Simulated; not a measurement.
Here is the relaxed structure of a nanostructure in its periodic cell:

```yaml
crystal:
  lattice:
    - [21.70000, 0.00000, 0.00000]
    - [0.00000, 21.70000, 0.00000]
    - [0.00000, 0.00000, 2.51279]
  atoms:
    - { symbol: N, position: [0.72539, 0.50000, 0.00000] }
    - { symbol: B, position: [0.71328, 0.56579, 0.00000] }
    - { symbol: N, position: [0.70308, 0.59780, 0.50000] }
    - { symbol: B, position: [0.66362, 0.65181, 0.50000] }
    - { symbol: N, position: [0.64053, 0.67622, 0.00000] }
    - { symbol: B, position: [0.58155, 0.70777, 0.00000] }
    - { symbol: N, position: [0.55016, 0.71974, 0.50000] }
    - { symbol: B, position: [0.48332, 0.72257, 0.50000] }
    - { symbol: N, position: [0.44985, 0.71974, 0.00000] }
    - { symbol: B, position: [0.38840, 0.69330, 0.00000] }
    - { symbol: N, position: [0.35947, 0.67622, 0.50000] }
    - { symbol: B, position: [0.31559, 0.62573, 0.50000] }
    - { symbol: N, position: [0.29693, 0.59780, 0.00000] }
    - { symbol: B, position: [0.27930, 0.53327, 0.00000] }
    - { symbol: N, position: [0.27461, 0.50000, 0.50000] }
    - { symbol: B, position: [0.28672, 0.43421, 0.50000] }
    - { symbol: N, position: [0.29692, 0.40220, 0.00000] }
    - { symbol: B, position: [0.33638, 0.34819, 0.00000] }
    - { symbol: N, position: [0.35947, 0.32378, 0.50000] }
    - { symbol: B, position: [0.41845, 0.29223, 0.50000] }
    - { symbol: N, position: [0.44984, 0.28026, 0.00000] }
    - { symbol: B, position: [0.51668, 0.27743, 0.00000] }
    - { symbol: N, position: [0.55015, 0.28026, 0.50000] }
    - { symbol: B, position: [0.61160, 0.30670, 0.50000] }
    - { symbol: N, position: [0.64053, 0.32378, 0.00000] }
    - { symbol: B, position: [0.68441, 0.37427, 0.00000] }
    - { symbol: N, position: [0.70307, 0.40220, 0.50000] }
    - { symbol: B, position: [0.72070, 0.46673, 0.50000] }
```

k-points: Γ-centred 1×1×18 mesh; occupations: Fermi-Dirac, 0.020 eV; spin polarisation not allowed. Spin-orbit coupling is left out.

 The relaxation kept the symmetry of its start, so a lower minimum of less symmetry isn't excluded.

Is it metallic, and what gap and level positions does the program with PBE give?


* **electronic character**: not metallic
* **Kohn-Sham band gap**: 4.40 eV
* **character of the gap on the mesh and a band path of the cell's zone**: indirect
* **k-point of the valence-band top (reciprocal lattice units)**: (0.000, 0.000, 0.333)
* **k-point of the conduction-band bottom (reciprocal lattice units)**: (0.000, 0.000, 0.000)
* **depth of the highest filled level under the vacuum level**: 5.98 eV
* **depth of the lowest empty level under the vacuum level**: 1.58 eV
* **electron mass at the zone centre**: 0.96 mₑ along the axis
